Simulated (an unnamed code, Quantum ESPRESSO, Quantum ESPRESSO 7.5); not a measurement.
## Band line-up of the AlAs/Ge(110) superlattice, 5 + 5 layers, a = 5.63 Å

Wanted: the band alignment of the AlAs/Ge(110) superlattice, 5 + 5 layers, a = 5.63 Å.

Method: plane-wave DFT, LDA, GBRV ultrasoft pseudopotentials (cross-check by the unnamed code with PAW datasets), in Quantum ESPRESSO 7.5.

### 1. The starting structure

The cell holds 20 atoms: 5 Al, 5 As and 10 Ge. Cell: a = 5.630 Å, b = 3.981 Å, c = 19.905 Å, α = 90.0°, β = 90.0°, γ = 90.0°. Regions: AlAs, 10 atoms (5 Al and 5 As); Ge, 10 atoms (10 Ge). The structure's axis is c.

### 2. The superlattice in the unnamed code, atoms held

The atoms stay on the ideal cubic sites, so that each half of the superlattice is the very crystal whose bulk edges are computed below.

The input, input.yaml:

```yaml
crystal:
  lattice:
    - [5.63, 0.0, 0.0]
    - [0.0, 3.9810111781, 0.0]
    - [0.0, 0.0, 19.9050558904]
  atoms:
    - { symbol: Al, position: [0.0, 0.0, 0.0] }
    - { symbol: As, position: [0.25, 0.5, 0.0] }
    - { symbol: Al, position: [0.5, 0.5, 0.1] }
    - { symbol: As, position: [0.75, 0.0, 0.1] }
    - { symbol: Al, position: [0.0, 0.0, 0.2] }
    - { symbol: As, position: [0.25, 0.5, 0.2] }
    - { symbol: Al, position: [0.5, 0.5, 0.3] }
    - { symbol: As, position: [0.75, 0.0, 0.3] }
    - { symbol: Al, position: [0.0, 0.0, 0.4] }
    - { symbol: As, position: [0.25, 0.5, 0.4] }
    - { symbol: Ge, position: [0.5, 0.5, 0.5] }
    - { symbol: Ge, position: [0.75, 0.0, 0.5] }
    - { symbol: Ge, position: [0.0, 0.0, 0.6] }
    - { symbol: Ge, position: [0.25, 0.5, 0.6] }
    - { symbol: Ge, position: [0.5, 0.5, 0.7] }
    - { symbol: Ge, position: [0.75, 0.0, 0.7] }
    - { symbol: Ge, position: [0.0, 0.0, 0.8] }
    - { symbol: Ge, position: [0.25, 0.5, 0.8] }
    - { symbol: Ge, position: [0.5, 0.5, 0.9] }
    - { symbol: Ge, position: [0.75, 0.0, 0.9] }
kpoints:
  mp_grid: { grid: [6, 8, 1] }
hamiltonian:
  xc: lda
scf:
  occupations: { method: fermi_dirac, width: 0.02 }
  convergence: { dr2_threshold: 1.0e-08 }
output:
  eigenvalues: true
  write_potential: true
  write_density: true
  volumetric_format: npy
checkpoint:
  write: relax.run
  compress: false
  write_wavefunctions: false
```

Launch:

```sh
> dft run input.yaml --threads 4 --pin off --max-ram 8192MiB --backend cpu --events-out ev --progress --plain --runs-dir out
```

Numbers of over 12 decimals in the logs are rounded to 6 here.

What it wrote:

```text
Engine: dft, aarch64-unknown-linux-gnu
Pseudopotentials: kind: paw
Pseudopotential: Al, paw, valence charge 3, recommended cutoff 420 eV (normal), Al.paw
Pseudopotential: As, paw, valence charge 15, recommended cutoff 420 eV (normal), As.paw
Pseudopotential: Ge, paw, valence charge 14, recommended cutoff 420 eV (normal), Ge.paw
Functional definition: SPW92
  exchange = slater_x
  correlation = pw_c
Crystal: 20 atoms, lattice volume = 446.134 Å³
Basis set: ecut = 420 eV, 8737 PW (Γ)
Bands: 138, of which v1, the nominal top of the filled ones, is band 115 counted from 1 (114 counted from 0)
Symmetry: 4 space group operations
Space group: Pmm2 (ITA 25), of the structure as read, at distance tolerance 7.6e-5 Å
k-points: 20 of 48 (time reversal used)
Non-local potential: Al, projectors of the file, l = 0: 2, l = 1: 2, l = 2: 1
Non-local potential: As, projectors of the file, l = 0: 2, l = 1: 2, l = 2: 3, l = 3: 1
Non-local potential: Ge, projectors of the file, l = 0: 2, l = 1: 2, l = 2: 3, l = 3: 1
PAW form: soft (Blöchl's): semilocal exchange-correlation on the pseudo side does not see the compensation charge
PAW frozen core: Al, regenerated for the run's functional, and the local potential with it (the file was generated under x = pbe(κ = 0.804, μ = 0.219515), c = pbe(β = 0.066725))
PAW frozen core: As, regenerated for the run's functional, and the local potential with it (the file was generated under x = pbe(κ = 0.804, μ = 0.219515), c = pbe(β = 0.066725))
PAW frozen core: Ge, regenerated for the run's functional, and the local potential with it (the file was generated under x = pbe(κ = 0.804, μ = 0.219515), c = pbe(β = 0.066725))
PAW one-centre angular grid: Al, 110 points (default); XC on 64 Gauss nodes
PAW one-centre angular grid: As, 590 points (default); XC on 64 Gauss nodes
PAW one-centre angular grid: Ge, 590 points (default); XC on 64 Gauss nodes
Initial density: superposition of atomic densities (neutral atoms: chi_scale 0, normalization atom), corrected by the library's trained network
Initial wavefunctions: pseudopotential atomic-orbital guess
Functional: x = slater, c = lda
SCF iter   1: F=—  HF=-68593.918490 eV  |F-HF|=—  |Δ(HF+E_count)|=         —  Δρ=4.47e-3  dr2=1.45e-1  ethr=1.77e-3  ⟨swp⟩=6.0  Hψ=10054  notcnv=0  defer=56
preconditioner: auto → Resta (q_TF=auto, 2.443 Å⁻¹)  ε∞=4.4  [insulator: Δε(μ)=0.364 eV  Ē_g=8.534 eV  σ=0.020 eV  W_gap=1.00  n_scr=112 (ndim 8)  ℏωp=15.7 eV  f_vac=0.030  D(μ)=0.00/eV (n_scr^D=0)  ε∞_Penn≈4.4]
SCF iter   2: F=—  HF=-68593.890744 eV  |F-HF|=—  |Δ(HF+E_count)|=   2.77e-2  Δρ=2.62e-3  dr2=2.05e-2  ethr=6.32e-5  ⟨swp⟩=2.1  Hψ=3338  notcnv=0  defer=318
SCF iter   3: F=—  HF=-68593.888153 eV  |F-HF|=—  |Δ(HF+E_count)|=   2.59e-3  Δρ=1.27e-3  dr2=5.33e-3  ethr=8.93e-6  ⟨swp⟩=3.0  Hψ=4370  notcnv=0  defer=325
SCF iter   4: F=—  HF=-68593.887749 eV  |F-HF|=—  |Δ(HF+E_count)|=   4.04e-4  Δρ=2.22e-4  dr2=2.00e-4  ethr=2.32e-6  ⟨swp⟩=2.0  Hψ=4029  notcnv=0  defer=325
SCF iter   5: F=—  HF=-68593.887700 eV  |F-HF|=—  |Δ(HF+E_count)|=   4.96e-5  Δρ=8.34e-5  dr2=3.02e-5  ethr=8.69e-8  ⟨swp⟩=2.0  Hψ=4235  notcnv=0  defer=325
SCF iter   6: F=—  HF=-68593.887704 eV  |F-HF|=—  |Δ(HF+E_count)|=   3.69e-6  Δρ=2.29e-5  dr2=2.97e-6  ethr=1.31e-8  ⟨swp⟩=2.0  Hψ=4234  notcnv=0  defer=325
SCF iter   7: F=—  HF=-68593.887757 eV  |F-HF|=—  |Δ(HF+E_count)|=   5.33e-5  Δρ=7.01e-6  dr2=2.41e-7  ethr=1.29e-9  ⟨swp⟩=2.0  Hψ=4546  notcnv=0  defer=325
SCF iter   8: F=—  HF=-68593.887757 eV  |F-HF|=—  |Δ(HF+E_count)|=   4.88e-8  Δρ=2.39e-6  dr2=2.50e-8  ethr=1.05e-10  ⟨swp⟩=2.0  Hψ=4735  notcnv=0  defer=325
SCF iter   9: F=-68593.887757 eV  HF=-68593.887757 eV  |F-HF|=2.10e-9  |Δ(HF+E_count)|=   2.35e-8  Δρ=6.57e-7  dr2=2.16e-9  ethr=4.35e-12  ⟨swp⟩=9.6  Hψ=11148  notcnv=0
SCF 1 converged in 9 iterations: F = -68593.887757 eV  dr2 = 2.16e-9
  greatest PAW one-centre occupation: 0.999 electrons in one spin orbital (limit 2), on the As atom at site 9 (counted from 0), in its partial waves of l = 2
SCF converged after 9 iterations
Free energy (F): -68593.887757 eV
Harris-Foulkes:  -68593.887757 eV  (|F-HF|=2.10e-9)
Internal energy: -68593.887746 eV  (E = F + TS)
E sigma→0 (E₀):  -68593.887751 eV
Entropy (-TS):   -0.000010 eV (-0.001 meV/atom)
Fermi energy:    7.921298 eV
--- Per-component energies (eV) ---
  E_band       = -2903.853225
  E_kinetic    = 1761.571896
  E_local      = -44035.981320  (includes V_loc(G=0)·N_el)
  E_nonlocal   = 947.379609
  E_hartree    = 20842.326762
  E_xc         = -1347.031752
  E_vxc        = -1200.383381  (∫ρ·V_xc dr)
  E_paw        = -30401.491722  (= ΣΔE_a)
  E_vpaw       = -2061.092426  (= ΣTr[D̂ρ^β])
  E_aug_tail   = 0.002954  (compensation charges beyond the density's cutoff)
  E_ewald      = -16390.402168
  E_core_change = 29.737995  (= ΣΔE_core)
  E_smearing   = -0.000010  (= −TS)
  E_closure    = -0.000000  (closes the sum)
  Σ components = -68593.887757   (vs F -68593.887757, Δ=0.00e0)
--- Band table (eV; the first three rows and the last of 20) ---
  k-point 0: bands = [... 111 lower, 7.3823, 7.4603, 7.6691, 7.7777, 8.1606, 8.4331, 8.7210, 8.8335, ... 19 higher]
  k-point 1: bands = [... 111 lower, 6.5303, 6.5618, 7.1832, 7.6005, 8.5036, 9.1256, 9.6598, 9.8085, ... 19 higher]
  k-point 2: bands = [... 111 lower, 5.9122, 5.9416, 6.2831, 7.3028, 8.7993, 9.0142, 9.0546, 9.2492, ... 19 higher]
  k-point 19: bands = [... 111 lower, 6.1351, 6.2482, 6.4228, 6.6934, 8.0650, 8.7011, 9.6293, 10.0084, ... 19 higher]
```

Wall time 47 s (4 threads of Arm Neoverse V1, shared host); peak memory 1.9 GiB; 3 min of CPU time.

This step gave:

- free energy: -68593.8878 eV
- Fermi energy: 7.921 eV
- gap by band count: 0.2873 eV
- symmetry operations: 4

### 3. SCF with pw.x of bulk AlAs

Each bulk is run alone at the common lattice constant, to place its band edges against its own mean potential.

Level of this step: plane-wave DFT, LDA, GBRV ultrasoft pseudopotentials (Quantum ESPRESSO 7.5).

System of this step: AlAs, zinc blende at a = 5.63 Å. It takes space group F-43m (No. 216, cubic). Conventional cell: a = 5.630 Å, b = 5.630 Å, c = 5.630 Å, α = 90.00°, β = 90.00°, γ = 90.00°. Al has 4 As at 2.44 Å nearest. Nearest to As lie 4 Al at 2.44 Å. Farther neighbours are not listed.

The input, a.in:

```
&control
  prefix = 'a'
  outdir = './out'
  pseudo_dir = './pseudo'
  calculation = 'scf'
  tprnfor = .true.
/
&system
  ibrav = 0
  nat = 4
  ntyp = 2
  ecutwfc = 40
  ecutrho = 200
  occupations = 'smearing'
  smearing = 'fd'
  degauss = 0.002
/
&electrons
  conv_thr = 1e-07
  mixing_beta = 0.5
  electron_maxstep = 120
/
ATOMIC_SPECIES
  Al  26.9815  al_lda_v1.uspp.F.UPF
  As  74.9216  as_lda_v1.uspp.F.UPF
CELL_PARAMETERS angstrom
  5.63000000000000 0.00000000000000 0.00000000000000
  0.00000000000000 3.98101117808026 0.00000000000000
  0.00000000000000 0.00000000000000 3.98101117808026
ATOMIC_POSITIONS crystal
  Al  0.000000000000 0.000000000000 0.000000000000
  As  0.250000000000 0.500000000000 0.000000000000
  Al  0.500000000000 0.500000000000 0.500000000000
  As  0.750000000000 0.000000000000 0.500000000000
K_POINTS automatic
  6 8 8 0 0 0
```

Launch:

```sh
> OMP_NUM_THREADS=1 mpirun -n 4 pw.x -nk 4 -in a.in > a.out
```

What it wrote:

```text
Program PWSCF v.7.5 starts
[citation notice left out]

     Parallel version (MPI & OpenMP), running on       4 processor cores
     Number of MPI processes:                 4
     Threads/MPI process:                     1

     MPI processes distributed on     1 nodes
[...]
Current dimensions of program PWSCF are:
     Max number of different atomic species (ntypx) = 10
     Max number of k-points (npk) =  40000
     Max angular momentum in pseudopotentials (lmaxx) =  4
     Found identity + ( -0.5000 -0.5000 -0.5000) symmetry
     This is a supercell, fractional translations are disabled
     Message from routine setup:
     using ibrav=0 with symmetry is DISCOURAGED, use correct ibrav instead

     K-points division:     npool     =       4
     Subspace diagonalization in iterative solution of the eigenvalue problem:
     a serial algorithm will be used

     G-vector sticks info
     --------------------
     sticks:   dense  smooth     PW     G-vecs:    dense   smooth      PW
     Sum        1267    1021    315                28739    20503    3483

     Using Slab Decomposition

     bravais-lattice index     =            0
     lattice parameter (alat)  =      10.6392  a.u.
     unit-cell volume          =     602.1321 (a.u.)^3
     number of atoms/cell      =            4
     number of atomic types    =            2
     number of electrons       =        16.00
     number of Kohn-Sham states=           12
     kinetic-energy cutoff     =      40.0000  Ry
     charge density cutoff     =     200.0000  Ry
     scf convergence threshold =      1.0E-07
     mixing beta               =       0.5000
     number of iterations used =            8  plain     mixing
     Exchange-correlation= SLA  PZ   NOGX NOGC
                           (   1   1   0   0   0   0   0)

     celldm(1)=  10.639158  celldm(2)=   0.000000  celldm(3)=   0.000000
     celldm(4)=   0.000000  celldm(5)=   0.000000  celldm(6)=   0.000000

     crystal axes: (cart. coord. in units of alat)
               a(1) = (   1.000000   0.000000   0.000000 )
               a(2) = (   0.000000   0.707107   0.000000 )
               a(3) = (   0.000000   0.000000   0.707107 )

     reciprocal axes: (cart. coord. in units 2 pi/alat)
               b(1) = (  1.000000  0.000000  0.000000 )
               b(2) = (  0.000000  1.414214  0.000000 )
               b(3) = (  0.000000  0.000000  1.414214 )

     PseudoPot. # 1 for Al read from file:
     ./pseudo/al_lda_v1.uspp.F.UPF
     Pseudo is Ultrasoft + core correction, Zval =  3.0
     Generated by new atomic code, or converted to UPF format
     Using radial grid of  893 points,  3 beta functions with:
                l(1) =   0
                l(2) =   1
                l(3) =   2
     Q(r) pseudized with  8 coefficients,  rinner =    0.900   0.900   0.900
                                                       0.900   0.900

     PseudoPot. # 2 for As read from file:
     ./pseudo/as_lda_v1.uspp.F.UPF
     Pseudo is Ultrasoft + core correction, Zval =  5.0
     Generated by new atomic code, or converted to UPF format
     Using radial grid of  875 points,  6 beta functions with:
                l(1) =   0
                l(2) =   0
                l(3) =   1
                l(4) =   1
                l(5) =   2
                l(6) =   2
     Q(r) pseudized with  8 coefficients,  rinner =    1.300   1.300   1.300
                                                       1.300   1.300

     atomic species   valence    mass     pseudopotential
     Al                3.00    26.98150     Al( 1.00)
     As                5.00    74.92160     As( 1.00)

      8 Sym. Ops. (no inversion) found

   Cartesian axes

     site n.     atom                  positions (alat units)
         1        Al     tau(   1) = (   0.0000000   0.0000000   0.0000000  )
         2        As     tau(   2) = (   0.2500000   0.3535534   0.0000000  )
         3        Al     tau(   3) = (   0.5000000   0.3535534   0.3535534  )
         4        As     tau(   4) = (   0.7500000   0.0000000   0.3535534  )

     number of k points=    60  Fermi-Dirac smearing, width (Ry)=  0.0020
                       cart. coord. in units 2pi/alat
        k(    1) = (   0.0000000   0.0000000   0.0000000), wk =   0.0052083
        k(    2) = (   0.0000000   0.0000000   0.1767767), wk =   0.0208333
        k(    3) = (   0.0000000   0.0000000   0.3535534), wk =   0.0208333
        k(    4) = (   0.0000000   0.0000000   0.5303301), wk =   0.0208333
        k(    5) = (   0.0000000   0.0000000  -0.7071068), wk =   0.0104167
        k(    6) = (   0.0000000   0.1767767   0.1767767), wk =   0.0208333
        k(    7) = (   0.0000000   0.1767767   0.3535534), wk =   0.0416667
        k(    8) = (   0.0000000   0.1767767   0.5303301), wk =   0.0416667
        k(    9) = (   0.0000000   0.1767767  -0.7071068), wk =   0.0208333
        k(   10) = (   0.0000000   0.3535534   0.3535534), wk =   0.0208333
[...]
k(   60) = (  -0.5000000  -0.7071068  -0.7071068), wk =   0.0052083

     Dense  grid:    28739 G-vectors     FFT dimensions: (  48,  36,  36)

     Smooth grid:    20503 G-vectors     FFT dimensions: (  45,  32,  32)

     Initial potential from superposition of free atoms

     starting charge      15.9952, renormalised to      16.0000
     Starting wfcs are   16 randomized atomic wfcs

     Self-consistent Calculation

     iteration #  1     ecut=    40.00 Ry     beta= 0.50
     Davidson diagonalization with overlap
     ethr =  1.00E-02,  avg # of iterations =  3.2

     Threshold (ethr) on eigenvalues was too large:
     Diagonalizing with lowered threshold

     Davidson diagonalization with overlap
     ethr =  8.37E-04,  avg # of iterations =  1.1

     total energy              =     -93.02191549 Ry
     estimated scf accuracy    <       0.13640153 Ry

     iteration #  2     ecut=    40.00 Ry     beta= 0.50
[...]
total energy              =     -93.03645056 Ry
     estimated scf accuracy    <       0.01186837 Ry

     iteration #  3     ecut=    40.00 Ry     beta= 0.50
[...]
total energy              =     -93.03660592 Ry
     estimated scf accuracy    <       0.00175988 Ry

     iteration #  4     ecut=    40.00 Ry     beta= 0.50
[...]
total energy              =     -93.03674760 Ry
     estimated scf accuracy    <       0.00001353 Ry

     iteration #  5     ecut=    40.00 Ry     beta= 0.50
[...]
total energy              =     -93.03677804 Ry
     estimated scf accuracy    <       0.00000139 Ry

     iteration #  6     ecut=    40.00 Ry     beta= 0.50
[...]
total energy              =     -93.03677874 Ry
     estimated scf accuracy    <       0.00000016 Ry

     iteration #  7     ecut=    40.00 Ry     beta= 0.50
[...]
End of self-consistent calculation

          k = 0.0000 0.0000 0.0000 (  2541 PWs)   bands (ev):

    -7.2472  -5.2336  -0.7459   2.5528   2.5528   4.7837   4.7839   4.7839
     6.0887   6.7387   6.9677   9.0434

          k = 0.0000 0.0000 0.1768 (  2567 PWs)   bands (ev):

    -7.1427  -5.2278  -0.6652   1.9855   2.6508   3.7550   4.4767   4.7512
     6.4576   7.4993   7.7192   9.0225

          k = 0.0000 0.0000 0.3536 (  2591 PWs)   bands (ev):

    -6.8418  -5.2635  -0.4818   1.2613   2.2757   2.9332   3.6895   4.6159
     6.9110   8.1740   9.1862   9.4446

          k = 0.0000 0.0000 0.5303 (  2581 PWs)   bands (ev):

    -6.3889  -5.4648  -0.2894   1.0214   1.2268   2.7192   3.3618   4.3143
     7.4836   8.4413   9.6927   9.9449

          k = 0.0000 0.0000-0.7071 (  2608 PWs)   bands (ev):

    -5.8792  -5.8792   0.1462   0.1463   1.8240   1.8241   3.8605   3.8606
     8.1125   8.1126  10.6814  10.6824

          k = 0.0000 0.1768 0.1768 (  2589 PWs)   bands (ev):

    -7.0391  -5.2165  -0.5922   2.0097   2.1635   3.3630   4.2678   4.2679
     7.1842   8.1020   8.1945   8.3683

[...]
the Fermi energy is     5.4701 ev

!    total energy              =     -93.03677877 Ry
     estimated scf accuracy    <       0.00000007 Ry
     smearing contrib. (-TS)   =      -0.00000000 Ry
     internal energy E=F+TS    =     -93.03677877 Ry

     The total energy is F=E-TS. E is the sum of the following terms:
     one-electron contribution =       8.33633156 Ry
     hartree contribution      =       3.23803013 Ry
     xc contribution           =     -70.78451841 Ry
     ewald contribution        =     -33.82662205 Ry

     convergence has been achieved in   7 iterations

     Forces acting on atoms (cartesian axes, Ry/au):

     atom    1 type  1   force =     0.00000000    0.00000000    0.00000000
     atom    2 type  2   force =    -0.00000570    0.00000000    0.00000000
     atom    3 type  1   force =     0.00000000    0.00000000    0.00000000
     atom    4 type  2   force =     0.00000570    0.00000000    0.00000000

     Total force =     0.000008     Total SCF correction =     0.000102
     SCF correction compared to forces is large: reduce conv_thr to get better values

[...]
=------------------------------------------------------------------------------=
   JOB DONE.
=------------------------------------------------------------------------------=
```

Hardware: 4 MPI ranks.

Numbers from this step:

| Item | Value |
| --- | --- |
| free energy | -1265.8299 eV |
| Fermi energy | 5.470 eV |

The run needed 7 iterations to bring the estimated error under 1e-07 Ry.

(Part 1 of 7 ends here.)

[Logs are printed without paths, hosts, clocks, repeated set-up lines and the standing remarks that a program may print on its own settings, such as how far it seeks lower states.]

[Hosts, paths, dates, database ids (printed as entryN), source tags and the programs' standing remarks are cut or masked in the printed files.]

[Maps of the electrostatic potential energy from the unnamed code leave out the sawtooth potential of an applied field or a dipole correction, so their vacuum need not be flat; planar profiles and work functions include it.]
